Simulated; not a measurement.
How far to go with the k-point mesh at a smearing width of 0.05 eV: Be (P-3m1, 2 atoms in the cell)

```yaml
crystal:
  lattice:
    - [1.13928, -1.97328, 0.00000]
    - [1.13928, 1.97328, 0.00000]
    - [0.00000, 0.00000, 3.56210]
  atoms:
    - { symbol: Be, position: [0.33333, 0.66667, 0.26404] }
    - { symbol: Be, position: [0.66667, 0.33333, 0.75000] }
```

Computed with PBE (plane waves, PAW).

Base settings: basis.ecutwfc = 420 eV; kpoints.mp_grid.grid = 16 16 9; hamiltonian.xc = pbe; hamiltonian.pseudopotentials = {kind: paw} (the program's default PAW files); scf.occupations.method = fermi_dirac; scf.occupations.width = 0.1 eV.

In this ladder: scf.occupations.width = 0.05 eV.

The second cell is the first with its lattice scaled by 0.98.

The count of work is k-points × plane waves × bands × iterations; it is no time. 

The starting cell has typed, rounded lattice constants, without a prior relaxation at this level. Its lattice was rescaled by up to half a per cent. One atom was moved a little off its site on purpose. The program's pressure includes its estimate of the finite-basis (Pulay) stress.

Steps (kpoints.mp_grid.grid): 6 6 3; 7 7 4; 8 8 5; 10 10 6; 12 12 7; 15 15 8; 18 18 10; 22 22 12; 26 26 15; 32 32 18; 39 39 22.

Task: What is the coarsest kpoints.mp_grid.grid that holds the forces within 0.02 eV/Å of the last step, with all finer ones?

Result: 7 7 4, at 0.0092 of the last step's count of work; the step before is off by 0.029 eV/Å.

Task: What is the coarsest kpoints.mp_grid.grid that holds the energy of the compressed cell less the first within 0.5 meV/atom of the last step, with all finer ones?

Result: 12 12 7, at 0.037 of the last step's count of work; the step before is off by 0.83 meV/atom.

Task: What is the coarsest kpoints.mp_grid.grid that holds the free energy within 0.5 meV/atom of the last step, with all finer ones?

Result: 32 32 18; the step before is off by 1.1 meV/atom.

| kpoints.mp_grid.grid | free energy less the last step's (meV/atom) | energy of the compressed cell less the first (meV/atom) | pressure (GPa) | largest difference of a force vector from the last step's (eV/Å) | count of work / last |
|---|---|---|---|---|---|
| 6 6 3 | 52.65 | 9.23 | -0.71 | 0.029 | 0.0056 |
| 7 7 4 | 54.14 | 9.92 | -0.48 | 0.011 | 0.0092 |
| 8 8 5 | 7.72 | 7.62 | -1.22 | 0.005 | 0.013 |
| 10 10 6 | 11.93 | 8.41 | -0.96 | 0.009 | 0.024 |
| 12 12 7 | -4.75 | 7.39 | -1.30 | 0.004 | 0.037 |
| 15 15 8 | 0.79 | 7.49 | -1.27 | 0.003 | 0.063 |
| 18 18 10 | 2.13 | 7.56 | -1.24 | 0.001 | 0.11 |
| 22 22 12 | -0.13 | 7.54 | -1.25 | 0.000 | 0.19 |
| 26 26 15 | -1.08 | 7.56 | -1.24 | 0.000 | 0.31 |
| 32 32 18 | 0.17 | 7.58 | -1.23 | 0.001 | 0.56 |
| 39 39 22 | 0.00 | 7.58 | -1.23 | 0.000 | 1.0 |

The energy difference between the two cells stays within 1 meV/atom of the last step's from 8 8 5 on, the total only from 32 32 18 on: much of the error is common to both cells and cancels.

Keys are those of the program.
